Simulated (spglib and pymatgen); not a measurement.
Simulated powder pattern, Co Kα, λ = 1.79026 Å (kinematic, ideal powder, no thermal factors, no anomalous dispersion; the 14 strongest lines at most, above 1 %, up to 2θ = 90°):

| 2θ (°) | I/Imax (%) |
|---|---|
| 11.46 | 13 |
| 29.32 | 14 |
| 32.07 | 14 |
| 32.12 | 49 |
| 32.64 | 100 |
| 35.75 | 9.9 |
| 45.83 | 17 |
| 46.30 | 35 |
| 46.61 | 33 |
| 47.82 | 18 |
| 56.80 | 8.4 |
| 58.78 | 18 |
| 68.40 | 11 |
| 79.35 | 8.3 |

Problem. To which candidate does the pattern belong?
A. La4SiI5, C2/m (No. 12), a = 19.9098 Å, b = 4.4169 Å, c = 9.1957 Å, α = γ = 90.00°, β = 102.84°
B. La(SiAu)2, I4/mmm (No. 139), a = b = 4.3838 Å, c = 10.1866 Å, α = β = γ = 90.00°
C. LaSi3Rh, I4mm (No. 107), a = b = 4.2697 Å, c = 9.8693 Å, α = β = γ = 90.00°
D. LaSiI, P-3m1 (No. 164), a = b = 4.2412 Å, c = 12.1089 Å, α = β = 90.00°, γ = 120.00°

Solution. A, La4SiI5, C2/m (No. 12), a = 19.9098 Å, b = 4.4169 Å, c = 9.1957 Å, α = γ = 90.00°, β = 102.84°

Other candidates: La(SiAu)2, DFT-relaxed, Materials Project mp-11859; LaSi3Rh, DFT-relaxed, Materials Project mp-1070124; LaSiI, DFT-relaxed, Materials Project mp-1206265.

The structure is the DFT-relaxed one (GGA, GGA+U or r2SCAN) of Materials Project entry mp-1206826. Analysis: spglib and pymatgen, 0.01 Å.
